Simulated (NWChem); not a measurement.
```tsv
	SMILES	formula	geometry optimised at
A	Cl[SiH]1OC=CO1	C2H3ClO2Si	PBE0/def2-SVP
B	O=C1C[Si@@H](Cl)O1	C2H3ClO2Si	PBE0/def2-SVP
C	ClC([SiH2]Cl)=C	C2H4Cl2Si	PBE0/def2-SVP
D	C#CC=C	C4H4	PBE0/def2-SVP
```

Question: Rank by dipole moment, lowest first, as NWChem gives it at B3LYP/def2-TZVP. Flexible species stand in one conformer each, which need not be the lowest.

Answer: D (0.41 D), A (1.03 D), C (2.11 D), B (3.81 D)
